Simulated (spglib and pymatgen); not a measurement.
**Sc(P2Rh3)2 structure problem**

Data:

```xyz
11
Lattice="7.0090 0.0000 0.0000 -3.5045 6.0700 0.0000 0.0000 0.0000 3.6763" Properties=species:S:1:pos:R:3 pbc="T T T"
Sc     0.0000     0.0000     0.0000
P      3.5045     2.0233     0.0000
P      0.0320     2.2678     1.8382
P     -1.5565     4.9084     1.8382
P      1.5245     4.9638     1.8382
Rh     0.1028     5.6724     0.0000
Rh     1.3565     3.1447     0.0000
Rh    -1.4593     3.3228     0.0000
Rh     3.4451     3.7268     1.8382
Rh     5.0095     1.2230     1.8382
Rh     2.0589     1.1201     1.8382
```

Problem. Reduce this cell to its standard setting and name the space group.

Solution. Hexagonal, point group -6, Pearson symbol hP11; the primitive cell holds 11 atoms. Sites, in one of the equivalent choices of origin:

Space group P-6 (No. 174); a = b = 7.009 Å, c = 3.676 Å, α = β = 90.00°, γ = 120.00°

| atom | site | symmetry | x | y | z |
|---|---|---|---|---|---|
| Sc | 1a | -6.. | 0.0000 | 0.0000 | 0.0000 |
| P | 1e | -6.. | 0.6667 | 0.3333 | 0.0000 |
| P | 3k | m.. | 0.1914 | 0.3736 | 0.5000 |
| Rh | 3j | m.. | 0.0655 | 0.5474 | 0.0000 |
| Rh | 3k | m.. | 0.3860 | 0.1845 | 0.5000 |

Structure: Materials Project mp-1102147, relaxed with DFT. Worked out with spglib and pymatgen to 0.01 Å.
